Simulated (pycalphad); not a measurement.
An equivalent pycalphad script:

```python
from pycalphad import Database, equilibrium, calculate, variables as v
import numpy as np
db = Database('COST507.tdb')
comps = ['MG', 'ZN', 'CR', 'VA']
phases = ['BCC_A2', 'CRZN13', 'CRZN17', 'HCP_A3', 'HCP_ZN', 'LAVES_C14', 'LIQUID', 'MG2ZN11', 'MG2ZN3', 'MG7ZN3', 'MGZN', 'MGZN2']
eq = equilibrium(db, comps, phases, {v.X('ZN'): 0.003, v.X('CR'): 0.0054, v.T: np.arange(1450, 349, -40), v.P: 101325, v.N: 1}, output=['HM', 'SM'])
```

Source of the numbers: pycalphad with the COST 507 light-alloy database (1999); pressure 1 atm. No gas phase is included, though pure Mg and Zn would boil below 1450 K. The database dates from 1999; later assessments differ in places, in temperatures and in the compounds included. Not assessed as a whole: an extrapolation from subsystems, which can miss ternary compounds. Amounts are mole fractions of atoms. Kinetics are ignored, which matters at the lower temperatures.

Results at three of the temperatures:

```
T = 810.00 K, P = 101325 Pa, N = 1 mol of atoms
G = -34462 J/mol, H = 14188 J/mol, S = 60.06 J/(mol K)  (SER reference)
chemical potentials (J/mol): Mg -34378, Zn -76152, Cr -26634
phase             fraction      x(Mg)      x(Zn)      x(Cr)
HCP_A3              0.9946     0.9969     0.0030   3.44e-05
BCC_A2              0.0054   5.37e-05    3.5e-07     0.9999
```

```
T = 650.00 K, P = 101325 Pa, N = 1 mol of atoms
G = -25360 J/mol, H = 9445 J/mol, S = 53.55 J/(mol K)  (SER reference)
chemical potentials (J/mol): Mg -25290, Zn -59408, Cr -19170
phase             fraction      x(Mg)      x(Zn)      x(Cr)
HCP_A3              0.9946     0.9970     0.0030   2.92e-05
BCC_A2              0.0054    4.8e-05   2.81e-07     1.0000
```

```
T = 450.00 K, P = 101325 Pa, N = 1 mol of atoms
G = -15616 J/mol, H = 3912 J/mol, S = 43.40 J/(mol K)  (SER reference)
chemical potentials (J/mol): Mg -15565, Zn -40135, Cr -11407
phase             fraction      x(Mg)      x(Zn)      x(Cr)
HCP_A3              0.9946     0.9970     0.0030   2.02e-05
BCC_A2              0.0054   3.72e-05   1.71e-07     1.0000
```

Changes of the phase set, refined by bisection:

```tsv
T (K)	phases above	phases below
920.7	bcc + liquid	bcc + hcp + liquid
892.6	bcc + hcp + liquid	bcc + hcp
```

BCC_A2 is bcc; HCP_A3 is hcp.
